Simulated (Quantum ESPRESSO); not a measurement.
# Quantum ESPRESSO run on TiPt3 (Pm-3m, 4 atoms in the cell): self-consistent single point

Method: PBE, SSSP 1.1.2 efficiency (PBE) pseudopotentials (plane waves; Quantum ESPRESSO).

Input as run:

```fortran
&control
    calculation = 'scf'
    prefix = 'pwscf'
    outdir = './out'
    pseudo_dir = './'
    tprnfor = .true.
    tstress = .true.
/
&system
    ibrav = 0
    nat = 4
    ntyp = 2
    ecutwfc = 50
    ecutrho = 400
    occupations = 'smearing'
    smearing = 'gaussian'
    degauss = 0.0073499
/
&electrons
    conv_thr = 1e-10
    mixing_beta = 0.3
/
ATOMIC_SPECIES
Ti    47.8670  ti_pbe_v1.4.uspp.F.UPF
Pt   195.0840  pt_pbe_v1.4.uspp.F.UPF
ATOMIC_POSITIONS crystal
Ti    0.0000000000    0.0000000000    0.0000000000
Pt    0.5000000000    0.5000000000    0.0000000000
Pt    0.0000000000    0.5000000000    0.5000000000
Pt    0.5000000000    0.0000000000    0.5000000000
K_POINTS automatic
6 6 6  0 0 0
CELL_PARAMETERS angstrom
   3.9245300000     0.0000000000     0.0000000000
   0.0000000000     3.9245300000     0.0000000000
   0.0000000000     0.0000000000     3.9245300000
```

Output, abridged:

```
     Message from routine setup:
     using ibrav=0 with symmetry is DISCOURAGED, use correct ibrav instead
     G-vector sticks info
     --------------------
     sticks:   dense  smooth     PW     G-vecs:    dense   smooth      PW
     Sum        1757     877    261                55179    19549    3239

     bravais-lattice index     =            0
     lattice parameter (alat)  =       7.4163  a.u.
     unit-cell volume          =     407.9055 (a.u.)^3
     number of atoms/cell      =            4
     number of atomic types    =            2
     number of electrons       =        60.00
     number of Kohn-Sham states=           36
     kinetic-energy cutoff     =      50.0000  Ry
     charge density cutoff     =     400.0000  Ry
     scf convergence threshold =      1.0E-10
     mixing beta               =       0.3000
     number of iterations used =            8  plain     mixing
     Exchange-correlation=  SLA  PW   PBX  PBC
                           (   1   4   3   4   0   0   0)

     crystal axes: (cart. coord. in units of alat)
               a(1) = (   1.000000   0.000000   0.000000 )
               a(2) = (   0.000000   1.000000   0.000000 )
               a(3) = (   0.000000   0.000000   1.000000 )

     reciprocal axes: (cart. coord. in units 2 pi/alat)
               b(1) = (  1.000000  0.000000  0.000000 )
               b(2) = (  0.000000  1.000000  0.000000 )
               b(3) = (  0.000000  0.000000  1.000000 )

     ./ti_pbe_v1.4.uspp.F.UPF
     Pseudo is Ultrasoft + core correction, Zval = 12.0
     Using radial grid of  851 points,  6 beta functions with:
     Q(r) pseudized with  6 coefficients,  rinner =    1.000   1.000   1.000
                                                       1.000   1.000

     ./pt_pbe_v1.4.uspp.F.UPF
     Pseudo is Ultrasoft + core correction, Zval = 16.0
     Using radial grid of  985 points,  6 beta functions with:
     Q(r) pseudized with  8 coefficients,  rinner =    1.300   1.300   1.300
                                                       1.300   1.300

     atomic species   valence    mass     pseudopotential
     Ti               12.00    47.86700     Ti( 1.00)
     Pt               16.00   195.08400     Pt( 1.00)

     48 Sym. Ops., with inversion, found

   Cartesian axes

     site n.     atom                  positions (alat units)
         1        Ti     tau(   1) = (   0.0000000   0.0000000   0.0000000  )
         2        Pt     tau(   2) = (   0.5000000   0.5000000   0.0000000  )
         3        Pt     tau(   3) = (   0.0000000   0.5000000   0.5000000  )
         4        Pt     tau(   4) = (   0.5000000   0.0000000   0.5000000  )

     number of k points=    20  Gaussian smearing, width (Ry)=  0.0073
                       cart. coord. in units 2pi/alat
        k(    1) = (   0.0000000   0.0000000   0.0000000), wk =   0.0092593
        k(    2) = (   0.0000000   0.0000000   0.1666667), wk =   0.0555556
        k(    3) = (   0.0000000   0.0000000   0.3333333), wk =   0.0555556
   [... 17 lines left out ...]

     Dense  grid:    55179 G-vectors     FFT dimensions: (  48,  48,  48)

     Smooth grid:    19549 G-vectors     FFT dimensions: (  36,  36,  36)

     Initial potential from superposition of free atoms

     starting charge      57.4999, renormalised to      60.0000

     negative rho (up, down):  5.906E-01 0.000E+00

     Self-consistent Calculation

     iteration #  1     ecut=    50.00 Ry     beta= 0.30
     Davidson diagonalization with overlap
     ethr =  1.00E-02,  avg # of iterations =  2.0

     negative rho (up, down):  5.512E-01 0.000E+00

     total energy              =    -741.19819858 Ry
     estimated scf accuracy    <      28.81984490 Ry

     iteration #  2     ecut=    50.00 Ry     beta= 0.30
     Davidson diagonalization with overlap
     ethr =  1.00E-02,  avg # of iterations =  4.6

     negative rho (up, down):  5.547E-01 0.000E+00

     total energy              =    -752.54327324 Ry
     estimated scf accuracy    <      10.37050361 Ry

     iteration #  3     ecut=    50.00 Ry     beta= 0.30
     Davidson diagonalization with overlap
     ethr =  1.00E-02,  avg # of iterations =  2.0

     negative rho (up, down):  5.524E-01 0.000E+00

     total energy              =    -751.60935816 Ry
     estimated scf accuracy    <       3.98003971 Ry

   [... 24 blocks of this kind left out ...]

     iteration # 28     ecut=    50.00 Ry     beta= 0.30
     Davidson diagonalization with overlap
     ethr =  2.82E-10,  avg # of iterations =  1.8

     negative rho (up, down):  5.417E-01 0.000E+00

     total energy              =    -751.59058129 Ry
     estimated scf accuracy    <          1.2E-10 Ry

     iteration # 29     ecut=    50.00 Ry     beta= 0.30
     Davidson diagonalization with overlap
     ethr =  2.03E-13,  avg # of iterations =  5.8

     negative rho (up, down):  5.417E-01 0.000E+00

     End of self-consistent calculation

          k = 0.0000 0.0000 0.0000 (  2469 PWs)   bands (ev):

   -36.8227 -32.0428 -32.0428 -32.0428 -31.8685 -31.8685 -31.8685 -31.7220
   -31.7220 -31.7220 -13.0379 -13.0379 -13.0379  11.3647  14.1745  14.5281
    14.5281  14.8296  14.8296  14.8296  17.8594  17.8594  17.8594  19.7331
    19.7331  20.8586  21.4093  21.4093  21.4093  22.7310  22.7310  22.9852
    22.9852  22.9852  23.3442  23.3442

          k = 0.0000 0.0000 0.1667 (  2449 PWs)   bands (ev):

   -36.8231 -32.0310 -32.0310 -32.0227 -31.8719 -31.8719 -31.8693 -31.7432
   -31.7306 -31.7306 -13.0449 -13.0391 -13.0391  11.7248  14.3954  14.6504
    14.8247  14.9593  15.0494  15.0494  17.6488  17.9606  17.9606  19.4319
    19.7739  20.1999  20.1999  20.5362  21.3419  21.4101  22.3909  22.3909
    22.5721  22.6695  23.3355  24.9737

   [... 18 blocks of this kind left out ...]

     the Fermi energy is    21.4206 ev

!    total energy              =    -751.59058130 Ry
     estimated scf accuracy    <          5.9E-11 Ry
     smearing contrib. (-TS)   =      -0.00057597 Ry
     internal energy E=F+TS    =    -751.59000532 Ry

     The total energy is F=E-TS. E is the sum of the following terms:
     one-electron contribution =    -100.55543443 Ry
     hartree contribution      =      97.87247249 Ry
     xc contribution           =    -188.86490207 Ry
     ewald contribution        =    -560.04214131 Ry

     convergence has been achieved in  29 iterations

     negative rho (up, down):  5.417E-01 0.000E+00

     Forces acting on atoms (cartesian axes, Ry/au):

     atom    1 type  1   force =     0.00000000    0.00000000    0.00000000
   [... zero for the other atoms too ...]

     Total force =     0.000000     Total SCF correction =     0.000000

     negative rho (up, down):  5.417E-01 0.000E+00
          total   stress  (Ry/bohr**3)                   (kbar)     P=       38.27
   0.00026013   0.00000000   0.00000000           38.27        0.00        0.00
   0.00000000   0.00026013   0.00000000            0.00       38.27        0.00
   0.00000000   0.00000000   0.00026013            0.00        0.00       38.27

   JOB DONE.
```

The run converged in 29 iterations.

The starting cell comes from a database of computed structures (which also holds hypothetical and non-ambient phases and stackings), without a prior relaxation at this level. Spin polarisation is off. With a pressure of about 4 GPa the cell is away from its equilibrium volume at this level.

Cost on one core of a shared machine: roughly 70 s.
